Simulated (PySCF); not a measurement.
Gas-phase reaction: (CH₃)₂Si ⇌ SiH₂ + C₂H₄

Computed with PySCF and rigid-rotor harmonic-oscillator thermochemistry at 1 bar. † marks an energy on the PBE0/def2-TZVP geometry and frequencies; other levels use their own. 6-31G* has spherical d functions here. All species are closed-shell singlets. B3LYP is the form with VWN-RPA correlation. (CH₃)₂Si: computed as isolated molecules; such fragments, hydroxides, amides, oligomers or adducts are transient or little studied in the gas.

```
level               ΔH°(298 K), kJ
------------------  --------------
B3LYP/def2-TZVP†               157
HF/6-31G*                      143
HF/def2-TZVP†                    ?
PBE/def2-TZVP†                   ?
PBE0/def2-QZVP†                  ?
PBE0/def2-SVP†                 190
ωB97X-V/def2-TZVP†             184
```

Q: What belongs in the gaps?

A: 
- HF/def2-TZVP†, ΔH°(298 K), kJ: 135
- PBE/def2-TZVP†, ΔH°(298 K), kJ: 183
- PBE0/def2-QZVP†, ΔH°(298 K), kJ: 192
